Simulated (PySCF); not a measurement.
Gas-phase reaction: 2 BCl3 + 3 F2 → 2 BClF + 4 ClF

Energies from PySCF, thermal terms from the rigid-rotor harmonic-oscillator model, ideal gas at 1 bar. Table values come from the NASA 1993 polynomials. After a fit of one offset per element over all species, the range-separated, M06-2X, PBE0/def2-QZVP and CCSD(T)/def2-TZVPP enthalpies, where run, lie to one side of the table for BClF (+50 kJ/mol): a fault of the table's entry, another state or a shared error of the levels is possible; this was not checked at source. † marks an energy on the PBE0/def2-TZVP geometry and frequencies; other levels use their own. CCSD(T) freezes the core. 6-31G* has spherical d functions here. Open shells (unrestricted): BClF (multiplicity 2); the rest are closed-shell singlets. B3LYP is the form with VWN-RPA correlation. For this reaction the table lies outside the span of B3LYP, CCSD(T), M06-2X, MP2, PBE0, r2SCAN, ωB97M-V, ωB97X-V in their largest bases here; which side is off was not settled. CCSD(T) isn't extrapolated to the basis-set limit; its ΔH°(298 K) is 178.7 kJ in def2-SVP and 82.4 kJ in def2-TZVPP. The harmonic model lacks anharmonicity and excited electronic states, which grow with temperature; levels with a mode under 35 cm⁻¹ are left out. The table's entry may be an old estimate for BClF, ClF (not checked at source).

log10 K (1 bar standard state):

```tsv
T (K)	table	B3LYP/6-31G*	B3LYP/def2-TZVP†	CCSD(T)/def2-SVP†
600	13.0	2.3	9.9	-4.4
800	12.4	4.5	10.2	-0.6
1200	11.8	6.6	10.3	3.2
1400	11.6	7.1	10.4	4.2
2000	11.1	8.1	10.4	6.0
```
Ten kJ in ΔG° is worth 0.87 decades in K at 600 K and 0.26 at 2000 K.
